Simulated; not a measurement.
# Unnamed-code run on Ca3P2O8 (P1, 13 atoms in the cell): self-consistent single point

Level of theory: LDA (PW92), default PAW files made with PBE (plane waves; the unnamed code).

Input as run:

Input for the unnamed code:
```yaml
# Ca3(PO4)2
crystal:
  lattice:
    - [2.624350, 1.515169, 6.224500]
    - [-2.624350, 1.515169, 6.224500]
    - [0.000000, -3.030338, 6.224500]
  atoms:
    - { symbol: Ca, position: [0.009992, 0.004290, -0.011236] }
    - { symbol: Ca, position: [0.201935, 0.215963, 0.198761] }
    - { symbol: Ca, position: [0.800030, 0.783685, 0.804026] }
    - { symbol: P, position: [0.398619, 0.407718, 0.401635] }
    - { symbol: P, position: [0.595831, 0.593580, 0.601077] }
    - { symbol: O, position: [0.325949, 0.324833, 0.322336] }
    - { symbol: O, position: [0.675762, 0.686730, 0.672539] }
    - { symbol: O, position: [0.271012, 0.740215, 0.284863] }
    - { symbol: O, position: [0.270497, 0.268119, 0.755266] }
    - { symbol: O, position: [0.736881, 0.282244, 0.276132] }
    - { symbol: O, position: [0.725818, 0.241526, 0.738413] }
    - { symbol: O, position: [0.253128, 0.736377, 0.713113] }
    - { symbol: O, position: [0.734546, 0.714721, 0.243077] }
basis:
  ecutwfc: 420.0
kpoints:
  mp_grid:
    grid: [7, 7, 7]
hamiltonian:
  xc: lda
  pseudopotentials:
    kind: paw
scf:
  occupations:
    method: cold
    width: 0.136
output:
  forces: true
  eigenvalues: true
  stress: true
```

Output, abridged:

```
WARN dft: RAYON_NUM_THREADS=1 ignored (pool sized by the plan → 1); use --threads N
Pseudopotentials: kind: paw
Pseudopotential: Ca, paw, valence charge 10
Pseudopotential: P, paw, valence charge 5
Pseudopotential: O, paw, valence charge 6
Crystal: 13 atoms, lattice volume = 148.504 Å³
Basis set: ecut = 420 eV, 2901 PW (Γ)
Bands: 57, of which v1, the nominal top of the filled ones, is band 44 counted from 1 (43 counted from 0)
Symmetry: 1 space group operations
Space group: P1 (ITA 1), of the structure as read, at distance tolerance 5.3e-5 Å
k-points: 172 of 343 (time reversal used)
PAW frozen core: Ca, regenerated for the run's functional, and the local potential with it
PAW frozen core: P, regenerated for the run's functional, and the local potential with it
PAW frozen core: O, regenerated for the run's functional, and the local potential with it
Initial density: superposition of atomic densities (neutral atoms: chi_scale 0, normalization atom), corrected by the library's trained network
Initial wavefunctions: pseudopotential atomic-orbital guess
Eigensolver: davidson
Functional: x = slater, c = lda
SCF iter   1: F=—  HF=-11230.270679 eV  |F-HF|=—  |Δ(HF+E_count)|=         —  Δρ=1.60e-2  dr2=3.40e-1  ethr=1.77e-3  ⟨swp⟩=13.4  Hψ=66093  notcnv=0
all-band conjugate gradients solve this SCF's bands
preconditioner: auto → Resta (q_TF=auto, 2.500 Å⁻¹)
SCF iter   2: F=—  HF=-11230.178544 eV  |F-HF|=—  |Δ(HF+E_count)|=   9.21e-2  S|Δr|=    0.00e0  Δρ=4.44e-3  dr2=1.54e-2  ethr=3.86e-4  ⟨swp⟩=2.0  Hψ=15827  notcnv=0  defer=194
SCF iter   3: F=—  HF=-11230.174804 eV  |F-HF|=—  |Δ(HF+E_count)|=   3.74e-3  S|Δr|=    0.00e0  Δρ=2.17e-3  dr2=4.90e-3  ethr=1.75e-5  ⟨swp⟩=2.4  Hψ=14303  notcnv=0  defer=194
SCF iter   4: F=—  HF=-11230.173468 eV  |F-HF|=—  |Δ(HF+E_count)|=   1.34e-3  S|Δr|=    0.00e0  Δρ=3.33e-4  dr2=1.06e-4  ethr=5.56e-6  ⟨swp⟩=3.0  Hψ=17589  notcnv=0  defer=194
SCF iter   5: F=—  HF=-11230.173464 eV  |F-HF|=—  |Δ(HF+E_count)|=   4.11e-6  S|Δr|=    0.00e0  Δρ=1.75e-4  dr2=3.19e-5  ethr=1.21e-7  ⟨swp⟩=2.7  Hψ=14469  notcnv=0  defer=194
SCF iter   6: F=—  HF=-11230.173335 eV  |F-HF|=—  |Δ(HF+E_count)|=   1.29e-4  S|Δr|=    0.00e0  Δρ=3.18e-5  dr2=9.92e-7  ethr=3.63e-8  ⟨swp⟩=2.1  Hψ=14722  notcnv=0  defer=1072
SCF iter   7: F=—  HF=-11230.173335 eV  |F-HF|=—  |Δ(HF+E_count)|=   2.83e-7  S|Δr|=    0.00e0  Δρ=1.41e-5  dr2=2.25e-7  ethr=1.14e-10  ⟨swp⟩=16.4  Hψ=59090  notcnv=0
SCF iter   8: F=-11230.173335 eV  HF=-11230.173335 eV  |F-HF|=8.38e-9  |Δ(HF+E_count)|=   3.42e-8  S|Δr|=    0.00e0  Δρ=3.49e-6  dr2=1.67e-8  ethr=1.14e-10  ⟨swp⟩=5.0  Hψ=34460  notcnv=0
SCF 1 converged in 8 iterations: F = -11230.173335 eV  dr2 = 1.67e-8
SCF converged after 8 iterations
Stability not checked (fill_not_monotonic)
Free energy (F): -11230.173335 eV
Harris-Foulkes:  -11230.173335 eV  (|F-HF|=8.38e-9)
Internal energy: -11230.173335 eV  (E = F + TS)
E sigma→0 (E₀):  -11230.173335 eV
Fermi energy:    9.639995 eV
Step filling:    the computed levels leave a gap of 5.2735 eV = 38.8 smearing widths
--- Per-component energies (eV) ---
  E_band       = -391.634978
  E_kinetic    = 2410.591697
  E_local      = -4586.927767  (includes V_loc(G=0)·N_el)
  E_nonlocal   = 664.912873
  E_hartree    = 1513.576563
  E_xc         = -1120.032027
  E_vxc        = -1393.427597  (∫ρ·V_xc dr)
  E_paw        = -4710.267786  (= ΣΔE_a)
  E_vpaw       = -513.956738  (= ΣTr[D̂ρ^β])
  E_aug_tail   = 0.020281  (compensation charges beyond the density's cutoff)
  E_ewald      = -5403.906741
  E_core_change = 1.859572  (= ΣΔE_core)
  E_smearing   = 0.000000  (= −TS)
  E_closure    = 0.000000  (closes the sum)
  Σ components = -11230.173335   (vs F -11230.173335, Δ=0.00e0)
--- Forces (eV/Å), atoms counted from 1 ---
  atom   1  Ca    -0.03587455    -0.29325273     0.04021856
  atom   2  Ca     0.13808052    -0.16544419    -0.35595847
  atom   3  Ca    -0.14881460     0.08747577     0.22306691
  atom   4  P      1.19906588    -2.21460621     2.56426260
  atom   5  P      0.78526602     1.86741377    -1.35517672
  atom   6  O     -0.15652057    -0.12069214    -3.62744245
  atom   7  O      0.14786431    -0.11235712    -0.36818201
  atom   8  O     -2.93628654     1.45867803     0.80118310
  atom   9  O     -0.15779289    -0.09847077    -0.08587429
  atom  10  O      2.08992710     1.14576091     0.55134022
  atom  11  O     -0.58333914     0.19995817     0.47290395
  atom  12  O     -0.52508882    -0.69960885     0.00678590
  atom  13  O      0.18352027    -1.05485426     1.13289846
  max |Σ_I F_I| component: 2.58e-5 eV/Å
--- Stress (GPa, compression-positive) ---
        0.063637       0.084839       0.489033
        0.084839      -5.461920       2.958149
        0.489033       2.958149      -0.858968
  P = ⅓ Tr σ = -2.0858 GPa (-20.858 kbar)
  The stress holds the Pulay correction. Without it, at fixed plane waves, as pw.x and ABINIT print it: P = -2.9624 GPa
--- Band table (eV; the first three rows and the last of 172) ---
  k-point 0: bands = ["-30.9818", "-30.8325", "-30.6002", "-13.5457", "-13.1850", "-12.4499", "-12.4004", "-12.3478", "-12.3257", "-12.1809", "-12.1249", "-12.0620", "-12.0219", "-11.6784", "-10.5317", "-10.3724", "-10.2697", "-10.1042", "-9.9396", [...]
  k-point 1: bands = ["-30.9809", "-30.8332", "-30.6002", "-13.5675", "-13.1853", "-12.4830", "-12.4247", "-12.3735", "-12.3098", "-12.1283", "-12.0840", "-12.0680", "-11.9935", "-11.7148", "-10.5151", "-10.3602", "-10.2593", "-10.1196", "-9.9471", [...]
  k-point 2: bands = ["-30.9788", "-30.8348", "-30.6002", "-13.6181", "-13.1711", "-12.5387", "-12.4894", "-12.4218", "-12.2335", "-12.1212", "-12.0520", "-12.0285", "-11.9143", "-11.7482", "-10.4843", "-10.3360", "-10.2418", "-10.1319", "-10.0649", [...]
  k-point 171: bands = ["-30.9768", "-30.8363", "-30.6003", "-13.6479", "-13.1798", "-12.5516", "-12.5008", "-12.4610", "-12.1418", "-12.0963", "-12.0516", "-12.0063", "-11.9684", "-11.6915", "-10.6020", "-10.4708", "-10.2799", "-10.1034", [...]
```

The run converged in 8 iterations.

The starting cell comes from a database of published, mostly measured structures (it also holds non-ambient and calculated ones), without a prior relaxation at this level. Its atoms were displaced at random from the sites of space group no. 166. Forces in this geometry exceed 1 eV/Å. The unnamed code's pressure includes its estimate of the finite-basis (Pulay) stress. Without the estimate this run gives -2.96 GPa.

Cost on one core of a shared machine: roughly 90 s.
